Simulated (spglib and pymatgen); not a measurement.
Data:

```xyz
14
Lattice="-2.1273 4.8829 6.2989 2.1273 -4.8829 6.2989 2.1273 4.8829 -6.2989" Properties=species:S:1:pos:R:3 pbc="T T T"
Yb     0.0000     0.0000     6.2989
Yb     0.0000     0.0000     2.1948
Yb     0.0000     0.0000    10.4030
Ga     2.1273     2.0498    -1.5247
Ga     0.0000     2.8332     7.8236
Ga     0.0000     2.8332     4.7742
Ga     2.1273     2.0498     1.5247
Ga     0.0000     6.2197     2.1038
Ga     2.1273    -1.3367     4.1951
Ga     0.0000     3.5462     2.1038
Ga     2.1273     1.3367     4.1951
Rh     2.1273     0.0000     0.0000
Rh     0.0000     7.6353     0.0000
Rh     0.0000     2.1305     0.0000
```

### Question
Determine the space group and list the independent atoms.

### Answer
Orthorhombic, point group mmm, Pearson symbol oI28; the primitive cell holds 14 atoms. Sites, in one of the equivalent choices of origin:

Space group Immm (No. 71); a = 4.255 Å, b = 9.766 Å, c = 12.598 Å, α = 90.00°, β = 90.00°, γ = 90.00°

```
atom  site  symmetry       x       y       z
----  ----  --------  ------  ------  ------
Yb      2c       mmm  0.0000  0.0000  0.5000
Yb      4i       mm2  0.0000  0.0000  0.1742
Ga      8l       m..  0.0000  0.2901  0.3790
Ga      8l       m..  0.0000  0.3631  0.1670
Rh      2b       mmm  0.5000  0.0000  0.0000
Rh      4g       m2m  0.0000  0.2182  0.0000
```

Coordinates from mp-1104245 of the Materials Project (computed, not measured). By spglib and pymatgen, symprec 0.01 Å.
